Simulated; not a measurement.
The band gap in a series of structures.

Cell A: a slab of Si (diamond, Fd-3m) cut along (111), 38 atoms, hexagonal cell of 6.70 Å (38.9 Å²), symmetry C2/m, 19.5 Å thick under 16 Å of vacuum, in-plane vectors held at the crystal's; planes from bottom to top: Si | Si3 | Si2 | Si | Si2 | Si4 | Si3 × 4 | Si4 | Si2 | Si | Si2 | Si3 | Si; added, foreign or displaced atoms, above the top plane and below the bottom plane: two times Si bound to 3 Si at 2.52 Å; spin state with PBE: run without spin, k-point mesh 4×4×1.
```yaml
crystal:
  lattice:
    - [6.69934, 0.00000, 0.00000]
    - [3.34967, 5.80180, 0.00000]
    - [0.00000, 0.00000, 35.19869]
  atoms:
    - { symbol: Si, position: [0.08078, 0.00403, 0.26447] }
    - { symbol: Si, position: [0.38521, 0.00403, 0.29821] }
    - { symbol: Si, position: [0.38506, 0.00403, 0.36347] }
    - { symbol: Si, position: [0.72865, 0.00403, 0.37616] }
    - { symbol: Si, position: [0.72326, 0.00403, 0.44347] }
    - { symbol: Si, position: [0.05346, 0.00403, 0.46633] }
    - { symbol: Si, position: [0.05070, 0.00403, 0.53367] }
    - { symbol: Si, position: [0.38091, 0.00403, 0.55653] }
    - { symbol: Si, position: [0.37552, 0.00403, 0.62384] }
    - { symbol: Si, position: [0.71911, 0.00403, 0.63653] }
    - { symbol: Si, position: [0.71896, 0.00403, 0.70179] }
    - { symbol: Si, position: [0.02339, 0.00403, 0.73553] }
    - { symbol: Si, position: [0.38543, 0.30833, 0.26448] }
    - { symbol: Si, position: [0.71860, 0.33755, 0.28145] }
    - { symbol: Si, position: [0.71857, 0.33767, 0.35056] }
    - { symbol: Si, position: [0.04180, 0.34749, 0.37659] }
    - { symbol: Si, position: [0.04759, 0.34187, 0.44410] }
    - { symbol: Si, position: [0.38676, 0.33338, 0.46632] }
    - { symbol: Si, position: [0.38805, 0.33338, 0.53368] }
    - { symbol: Si, position: [0.71874, 0.34187, 0.55590] }
    - { symbol: Si, position: [0.71891, 0.34749, 0.62341] }
    - { symbol: Si, position: [0.05196, 0.33767, 0.64944] }
    - { symbol: Si, position: [0.05204, 0.33755, 0.71855] }
    - { symbol: Si, position: [0.41444, 0.30833, 0.73552] }
    - { symbol: Si, position: [0.68973, 0.69973, 0.26448] }
    - { symbol: Si, position: [0.05212, 0.67051, 0.28145] }
    - { symbol: Si, position: [0.05221, 0.67039, 0.35056] }
    - { symbol: Si, position: [0.38526, 0.66057, 0.37659] }
    - { symbol: Si, position: [0.38542, 0.66619, 0.44410] }
    - { symbol: Si, position: [0.71612, 0.67468, 0.46632] }
    - { symbol: Si, position: [0.71740, 0.67468, 0.53368] }
    - { symbol: Si, position: [0.05658, 0.66619, 0.55590] }
    - { symbol: Si, position: [0.06237, 0.66057, 0.62341] }
    - { symbol: Si, position: [0.38560, 0.67039, 0.64944] }
    - { symbol: Si, position: [0.38557, 0.67051, 0.71855] }
    - { symbol: Si, position: [0.71874, 0.69973, 0.73552] }
    - { symbol: Si, position: [0.71898, 0.00403, 0.77735] }
    - { symbol: Si, position: [0.38519, 0.00403, 0.22265] }
```

Cell B: a slab of Si (diamond, Fd-3m) cut along (111), 38 atoms, hexagonal cell of 6.70 Å (38.9 Å²), symmetry C2/m, 18.8 Å thick under 16 Å of vacuum, in-plane vectors held at the crystal's; planes from bottom to top: Si | Si5B | Si3 × 8 | Si5B | Si; added, foreign or displaced atoms, above the top plane and below the bottom plane and within the planes: two times SiB bound through B to 4 Si at 2.01–2.09 Å; spin state with PBE: run without spin, k-point mesh 4×4×1.
```yaml
crystal:
  lattice:
    - [6.69934, 0.00000, 0.00000]
    - [3.34967, 5.80180, 0.00000]
    - [0.00000, 0.00000, 35.09797]
  atoms:
    - { symbol: Si, position: [0.09669, 0.00403, 0.27329] }
    - { symbol: B, position: [0.38545, 0.00403, 0.29603] }
    - { symbol: Si, position: [0.38541, 0.00403, 0.35321] }
    - { symbol: Si, position: [0.71775, 0.00403, 0.37630] }
    - { symbol: Si, position: [0.71913, 0.00403, 0.44375] }
    - { symbol: Si, position: [0.05220, 0.00403, 0.46626] }
    - { symbol: Si, position: [0.05197, 0.00403, 0.53374] }
    - { symbol: Si, position: [0.38504, 0.00403, 0.55625] }
    - { symbol: Si, position: [0.38642, 0.00403, 0.62370] }
    - { symbol: Si, position: [0.71876, 0.00403, 0.64679] }
    - { symbol: B, position: [0.71872, 0.00403, 0.70397] }
    - { symbol: Si, position: [0.00748, 0.00403, 0.72671] }
    - { symbol: Si, position: [0.38543, 0.29274, 0.27329] }
    - { symbol: Si, position: [0.71875, 0.33739, 0.28569] }
    - { symbol: Si, position: [0.71876, 0.33739, 0.35397] }
    - { symbol: Si, position: [0.05310, 0.33635, 0.37633] }
    - { symbol: Si, position: [0.05170, 0.33774, 0.44381] }
    - { symbol: Si, position: [0.38555, 0.33697, 0.46627] }
    - { symbol: Si, position: [0.38567, 0.33697, 0.53373] }
    - { symbol: Si, position: [0.71875, 0.33774, 0.55619] }
    - { symbol: Si, position: [0.71875, 0.33635, 0.62367] }
    - { symbol: Si, position: [0.05205, 0.33739, 0.64603] }
    - { symbol: Si, position: [0.05206, 0.33739, 0.71431] }
    - { symbol: Si, position: [0.43003, 0.29274, 0.72671] }
    - { symbol: Si, position: [0.67414, 0.71532, 0.27329] }
    - { symbol: Si, position: [0.05211, 0.67067, 0.28569] }
    - { symbol: Si, position: [0.05212, 0.67066, 0.35397] }
    - { symbol: Si, position: [0.38542, 0.67171, 0.37633] }
    - { symbol: Si, position: [0.38541, 0.67031, 0.44381] }
    - { symbol: Si, position: [0.71850, 0.67108, 0.46627] }
    - { symbol: Si, position: [0.71862, 0.67108, 0.53373] }
    - { symbol: Si, position: [0.05247, 0.67031, 0.55619] }
    - { symbol: Si, position: [0.05107, 0.67171, 0.62367] }
    - { symbol: Si, position: [0.38541, 0.67066, 0.64603] }
    - { symbol: Si, position: [0.38541, 0.67067, 0.71431] }
    - { symbol: Si, position: [0.71874, 0.71532, 0.72671] }
    - { symbol: Si, position: [0.71876, 0.00403, 0.76722] }
    - { symbol: Si, position: [0.38540, 0.00403, 0.23278] }
```

All numbers come from an electronic-structure code, plane waves with PAW, the program's default PAW set, cutoff 420 eV, 500 eV for r2SCAN. The structures are at rest with PBE, within the held lattices; other levels are single points on them. Neutral cells; Fermi-Dirac smearing of at most 0.05 eV in the solids, energies taken to zero width. The lattices are those relaxed with PBE, so at other levels the solids can be strained, which adds to the spread. Larger cells are relaxed from a start prepared with the learned potential CHGNet, on a coarser mesh till forces fall under 0.03 eV/Å, which some starts already meet. Cells are local rest points, mostly with their start's symmetry. No correction for cell size. A dispersion term ran beside these levels; it doesn't touch the electrons. Gaps are highest filled to lowest empty Kohn-Sham level on the run's k-point mesh, states of defects and surfaces included; edges off the mesh make the true gap smaller, and under 0.08 eV counts as none.

Question: What does r2SCAN give for the band gap of each cell (eV)?

Answer: 
```tsv
system	r2SCAN
A	none
B	0.83
```

With r2SCAN the value of B exceeds that of A by 0.83 eV.

Question: How do the other levels compare?

Answer: 
```csv
cell,PBE
A,none
B,0.64
```

With PBE the value of B exceeds that of A by 0.64 eV.
